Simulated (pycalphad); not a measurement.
Effect of Mn content in Al-Fe-Mn

All values are pycalphad results on the COST 507 light-alloy database (1999) (1 atm), not direct measurements. The data set is of 1999 and partly superseded. Phase fractions are per mole of atoms.

| alloy | liquidus (K) | first solid | solidus (K) | phases at 950 K |
|---|---|---|---|---|
| Al-1.66Fe-0.42Mn (at.%) | 1011 | AL13FE4 | 927 | LIQUID 0.96, AL13FE4 0.04 |
| Al-1.66Fe-1.26Mn (at.%) | 1031 | AL13FE4 | 927 | LIQUID 0.88, AL6MN 0.11, AL13FE4 under 0.01 |
| Al-1.66Fe-1.68Mn (at.%) | 1039 | AL13FE4 | 928 | LIQUID 0.84, AL6MN 0.16 |
| Al-1.66Fe-2.52Mn (at.%) | 1053 | AL13FE4 | 929 | LIQUID 0.78, AL6MN 0.22 |
| Al-1.66Fe-5.04Mn (at.%) | 1102 | AL4MN | 930 | LIQUID 0.58, AL6MN 0.42 |

Database names, with the compositions (at.%) that they take in these runs: AL13FE4: Al 76 Fe 19-23 Mn 1-5; AL6MN: Al 86 Mn 4-11 Fe 4-10; AL4MN: Al 80 Mn 17 Fe 2.
